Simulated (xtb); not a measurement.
xtb input file for C6H11N2, SMILES C(C=NC(C)(C)C)=[N] (connectivity only; charge and spin as stated), charge -1, multiplicity 1, GFN2-xTB. 

```
$ xtb mol.xyz --gfn 2 --sp --chrg -1 --uhf 0 --json
$ cat mol.xyz
19

C     -1.25886205    -0.10503078     1.68592811
C     -1.10769771     0.04701839     0.16125889
C     -1.61628227    -1.23242683    -0.52795439
C     -1.96063296     1.23586302    -0.30668179
N      0.25542940     0.35589943    -0.21537005
C      1.20947843    -0.45171913     0.03720085
C      2.62339873    -0.22678571    -0.32044860
N      3.16822129     0.71113114    -0.89934938
H     -2.30037184    -0.28077191     1.95764508
H     -0.65922799    -0.94025320     2.04293002
H     -0.90965355     0.79991181     2.17916420
H     -2.66567371    -1.41097984    -0.29041330
H     -1.03398631    -2.09297497    -0.20363107
H     -1.50648801    -1.13382355    -1.60615594
H     -1.60183005     2.14612328     0.16604315
H     -3.01220147     1.08953675    -0.05698884
H     -1.85905028     1.35267208    -1.38221783
H      1.02840260    -1.42383246     0.55675381
H      3.21811304    -1.17633602     0.06408846
```

Output:

```
[banner left out]
          |                Calculation Setup                |
           -------------------------------------------------



           -------------------------------------------------
          |                 G F N 2 - x T B                 |
           -------------------------------------------------

        Reference                      10.1021/acs.jctc.8b01176
      * Hamiltonian:
        H0-scaling (s, p, d)           1.850000    2.230000    2.230000
        zeta-weighting                 0.500000
      * Dispersion:
        s8                             2.700000
        a1                             0.520000
        a2                             5.000000
        s9                             5.000000
      * Repulsion:
        kExp                           1.500000    1.000000
        rExp                           1.000000
      * Coulomb:
        alpha                          2.000000
        third order                    shell-resolved
        anisotropic                    true
        a3                             3.000000
        a5                             4.000000
        cn-shift                       1.200000
        cn-exp                         4.000000
        max-rad                        5.000000


          ...................................................
          :                      SETUP                      :
          :.................................................:
          :  # basis functions                  43          :
          :  # atomic orbitals                  43          :
          :  # shells                           27          :
          :  # electrons                        46          :
          :  max. iterations                   250          :
          :  Hamiltonian                  GFN2-xTB          :
          :  restarted?                      false          :
          :  GBSA solvation                  false          :
          :  PC potential                    false          :
          :  electronic temp.          300.0000000     K    :
          :  accuracy                    1.0000000          :
          :  -> integral cutoff          0.2500000E+02      :
          :  -> integral neglect         0.1000000E-07      :
          :  -> SCF convergence          0.1000000E-05 Eh   :
          :  -> wf. convergence          0.1000000E-03 e    :
          :  Broyden damping             0.4000000          :
          :  net charge                         -1          :
          :  unpaired electrons                  0          :
          ...................................................

 iter      E             dE          RMSdq      gap      omega  full diag
   1    -24.6466830 -0.246467E+02  0.357E+00    1.83       0.0  T
   2    -24.7169469 -0.702639E-01  0.223E+00    0.17       1.0  T
   3    -24.7185373 -0.159042E-02  0.121E+00    0.34       1.0  T
   4    -24.1794019  0.539135E+00  0.556E+00    0.29       1.0  T
   5    -24.7197466 -0.540345E+00  0.678E-01    0.28       1.0  T
   6    -24.7244481 -0.470154E-02  0.114E-01    0.14       1.0  T
   7    -24.7244364  0.117235E-04  0.924E-02    0.13       1.0  T
   8    -24.7245135 -0.771028E-04  0.348E-02    0.14       1.0  T
   9    -24.7245103  0.317372E-05  0.321E-02    0.14       1.0  T
  10    -24.7245145 -0.413746E-05  0.262E-02    0.14       1.0  T
  11    -24.7245235 -0.897413E-05  0.124E-02    0.14       1.9  T
  12    -24.7245253 -0.181679E-05  0.669E-03    0.14       3.4  T
  13    -24.7245259 -0.617876E-06  0.273E-03    0.14       8.4  T
  14    -24.7245260 -0.116973E-06  0.602E-04    0.14      38.1  T
  15    -24.7245260 -0.571894E-08  0.719E-05    0.14     319.1  T

   *** convergence criteria satisfied after 15 iterations ***

         #    Occupation            Energy/Eh            Energy/eV
      -------------------------------------------------------------
         1        2.0000           -0.5019579             -13.6590
       ...           ...                  ...                  ...
        17        2.0000           -0.2979332              -8.1072
        18        2.0000           -0.2637642              -7.1774
        19        2.0000           -0.2604600              -7.0875
        20        2.0000           -0.1963913              -5.3441
        21        2.0000           -0.1886930              -5.1346
        22        2.0000           -0.1509089              -4.1064
        23        1.8752           -0.0696953              -1.8965 (HOMO)
        24        0.1248           -0.0645462              -1.7564 (LUMO)
        25                          0.0688018               1.8722
        26                          0.1967332               5.3534
        27                          0.2223821               6.0513
        28                          0.2256166               6.1393
       ...                                ...                  ...
        43                          0.9444909              25.7009
      -------------------------------------------------------------
                  HL-Gap            0.0051491 Eh            0.1401 eV
             Fermi-level           -0.0671208 Eh           -1.8264 eV

 SCC (total)                   0 d,  0 h,  0 min,  0.009 sec
 SCC setup                      ...        0 min,  0.000 sec (  1.164%)
 Dispersion                     ...        0 min,  0.000 sec (  1.183%)
 classical contributions        ...        0 min,  0.000 sec (  0.342%)
 integral evaluation            ...        0 min,  0.001 sec ( 12.838%)
 iterations                     ...        0 min,  0.005 sec ( 53.388%)
 molecular gradient             ...        0 min,  0.003 sec ( 30.073%)
 printout                       ...        0 min,  0.000 sec (  0.860%)

         :::::::::::::::::::::::::::::::::::::::::::::::::::::
         ::                     SUMMARY                     ::
         :::::::::::::::::::::::::::::::::::::::::::::::::::::
         :: total energy             -24.383065184083 Eh    ::
         :: gradient norm              0.000335630768 Eh/a0 ::
         :: HOMO-LUMO gap              0.140114299087 eV    ::
         ::.................................................::
         :: SCC energy               -24.724464375775 Eh    ::
         :: -> isotropic ES            0.149616940297 Eh    ::
         :: -> anisotropic ES          0.019336746089 Eh    ::
         :: -> anisotropic XC          0.027337712268 Eh    ::
         :: -> dispersion             -0.014577394468 Eh    ::
         :: repulsion energy           0.341399191692 Eh    ::
         :: add. restraining           0.000000000000 Eh    ::
         :: total charge              -1.000000000000 e     ::
         :::::::::::::::::::::::::::::::::::::::::::::::::::::

           -------------------------------------------------
          |                Property Printout                |
           -------------------------------------------------

    * Orbital Energies and Occupations

         #    Occupation            Energy/Eh            Energy/eV
      -------------------------------------------------------------
         1        2.0000           -0.5019579             -13.6590
       ...           ...                  ...                  ...
        11        2.0000           -0.3526427              -9.5959
        12        2.0000           -0.3486279              -9.4866
        13        2.0000           -0.3335117              -9.0753
        14        2.0000           -0.3242173              -8.8224
        15        2.0000           -0.3166528              -8.6166
        16        2.0000           -0.3137976              -8.5389
        17        2.0000           -0.2979332              -8.1072
        18        2.0000           -0.2637642              -7.1774
        19        2.0000           -0.2604600              -7.0875
        20        2.0000           -0.1963913              -5.3441
        21        2.0000           -0.1886930              -5.1346
        22        2.0000           -0.1509089              -4.1064
        23        1.8752           -0.0696953              -1.8965 (HOMO)
        24        0.1248           -0.0645462              -1.7564 (LUMO)
        25                          0.0688018               1.8722
        26                          0.1967332               5.3534
        27                          0.2223821               6.0513
        28                          0.2256166               6.1393
        29                          0.2329373               6.3385
        30                          0.2632033               7.1621
        31                          0.2846879               7.7468
        32                          0.3039530               8.2710
        33                          0.3082545               8.3880
        34                          0.3278369               8.9209
       ...                                ...                  ...
        43                          0.9444909              25.7009
      -------------------------------------------------------------
                  HL-Gap            0.0051491 Eh            0.1401 eV
             Fermi-level           -0.0671208 Eh           -1.8264 eV

     #   Z          covCN         q      C6AA      α(0)
     1   6 C        3.757    -0.092    22.304     6.734
     2   6 C        3.852     0.098    18.930     6.188
     3   6 C        3.757    -0.092    22.302     6.733
     4   6 C        3.764    -0.102    22.497     6.761
     5   7 N        1.832    -0.304    28.725     7.942
     6   6 C        2.835     0.062    26.592     8.450
     7   6 C        2.789     0.088    26.024     8.356
     8   7 N        0.913    -0.571    35.576     8.625
     9   1 H        0.924     0.004     2.987     2.703
    10   1 H        0.925     0.022     2.707     2.573
    11   1 H        0.925     0.024     2.671     2.556
    12   1 H        0.924     0.004     2.988     2.703
    13   1 H        0.925     0.022     2.710     2.574
    14   1 H        0.925     0.024     2.668     2.554
    15   1 H        0.925     0.035     2.519     2.482
    16   1 H        0.924     0.005     2.978     2.699
    17   1 H        0.925     0.035     2.522     2.483
    18   1 H        0.920    -0.085     5.079     3.525
    19   1 H        0.897    -0.176     9.203     4.747

 Mol. C6AA /au·bohr⁶  :       3627.794561
 Mol. C8AA /au·bohr⁸  :      77218.847711
 Mol. α(0) /au        :         91.389796


Wiberg/Mayer (AO) data.
largest (>0.10) Wiberg bond orders for each atom

 ---------------------------------------------------------------------------
     #   Z sym  total        # sym  WBO       # sym  WBO       # sym  WBO
 ---------------------------------------------------------------------------
     1   6 C    3.994 --    11 H    0.988     9 H    0.987    10 H    0.984
                             2 C    0.979
     2   6 C    3.986 --     5 N    1.011     4 C    0.989     3 C    0.979
                             1 C    0.979
     3   6 C    3.994 --    14 H    0.988    12 H    0.987    13 H    0.984
                             2 C    0.979
     4   6 C    3.997 --     2 C    0.989    16 H    0.988    17 H    0.987
                            15 H    0.987
     5   7 N    2.967 --     6 C    1.749     2 C    1.011
     6   6 C    3.839 --     5 N    1.749     7 C    1.042    18 H    0.931
     7   6 C    3.956 --     8 N    2.020     6 C    1.042    19 H    0.854
     8   7 N    2.259 --     7 C    2.020
     9   1 H    0.999 --     1 C    0.987
    10   1 H    1.000 --     1 C    0.984
    11   1 H    0.999 --     1 C    0.988
    12   1 H    0.999 --     3 C    0.987
    13   1 H    1.000 --     3 C    0.984
    14   1 H    0.999 --     3 C    0.988
    15   1 H    0.999 --     4 C    0.987
    16   1 H    0.999 --     4 C    0.988
Note: The following floating-point exceptions are signalling: IEEE_UNDERFLOW_FLAG IEEE_DENORMAL
normal termination of xtb
    17   1 H    0.999 --     4 C    0.987
    18   1 H    0.992 --     6 C    0.931
    19   1 H    0.945 --     7 C    0.854
 ---------------------------------------------------------------------------

Topologies differ in total number of bonds
Writing topology from bond orders to xtbtopo.mol

molecular dipole:
                 x           y           z       tot (Debye)
 q only:       -4.027      -0.353       0.857
   full:       -4.438      -1.206       1.359      12.190
molecular quadrupole (traceless):
                xx          xy          yy          xz          yz          zz
 q only:      -23.896      -3.645      11.437       8.448       2.529      12.459
  q+dip:      -25.882      -7.861      13.037      11.123       2.959      12.845
   full:      -26.370      -7.828      12.488      11.480       4.085      13.882


           -------------------------------------------------
          | TOTAL ENERGY              -24.383065184083 Eh   |
          | GRADIENT NORM               0.000335630768 Eh/α |
          | HOMO-LUMO GAP               0.140114299087 eV   |
           -------------------------------------------------

------------------------------------------------------------------------
------------------------------------------------------------------------
 total:
 SCF:
```

The run converged.
